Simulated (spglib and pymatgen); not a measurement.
# LiRuO₂ in Pnnm

Space group Pnnm (No. 58); a = 5.0235 Å, b = 5.1546 Å, c = 2.7871 Å, α = β = γ = 90.00°

```
atom  site  symmetry       x       y       z
----  ----  --------  ------  ------  ------
Li      2c     ..2/m  0.0000  0.5000  0.0000
Ru      2a     ..2/m  0.0000  0.0000  0.0000
O       4g       ..m  0.3296  0.2482  0.0000
```

**Question.** How many optical modes are there at Γ, of which symmetry, and which show in IR and Raman spectra?

**Answer.** Point group mmm, 8 atoms in the primitive cell, 24 modes. Γ = 2Ag + 2B1g + B2g + B3g + 3Au + 3B1u + 6B2u + 6B3u. Acoustic: B1u + B2u + B3u. IR active: 2B1u + 5B2u + 5B3u. Raman active: 2Ag + 2B1g + B2g + B3g. Silent: 3Au. (Labels as in phonopy's character tables, standard setting.)

Coordinates from mp-28254 of the Materials Project (computed, not measured). By spglib and pymatgen, symprec 0.01 Å.
